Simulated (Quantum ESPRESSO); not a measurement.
```
CELL_PARAMETERS angstrom
      0.00000     4.67263     4.67263
      4.67263     0.00000     4.67263
      4.67263     4.67263     0.00000
ATOMIC_POSITIONS crystal
  Cs 0.25000 0.25000 0.25000
  Cs 0.75000 0.75000 0.75000
  Na 0.50000 0.50000 0.50000
  Bi 0.00000 0.00000 0.00000
  F  0.24453 0.24453 0.75547
  F  0.75547 0.75547 0.24453
  F  0.75547 0.24453 0.24453
  F  0.24453 0.75547 0.75547
  F  0.24453 0.75547 0.24453
  F  0.75547 0.24453 0.75547
```
The cell comes from the Materials Project (a computed structure). It is Cs2NaBiF6 in Fm-3m; whether this form has been observed was not checked. Stability against distortions was not tested.

A lattice sum over point charges, one formal value an element (Cs +1, Na +1, Bi +3, F -1), with no Sternheimer factor, costs far less than a self-consistent run. Taken along the main axis of each site's self-consistent tensor, it gives:

| site | V along that axis, point charges (a.u.) |
|---|---|
| F (atoms 5, 6, 7, 8, 9, 10) | 0.066 |

Problem. How do the values of PBE PAW (JTH datasets; density from pw.x of a modified build of Quantum ESPRESSO, gradients reconstructed from it by a script) compare?

Solution. 
```
site  Vzz, PAW (a.u.)  PAW over point charges
----  ---------------  ----------------------
F               0.531                     8.1
```
  Cores are frozen. Against all-electron runs on small test molecules, this scheme's |Vzz| missed by −6 to +4 % (−29 % in KF) on F.
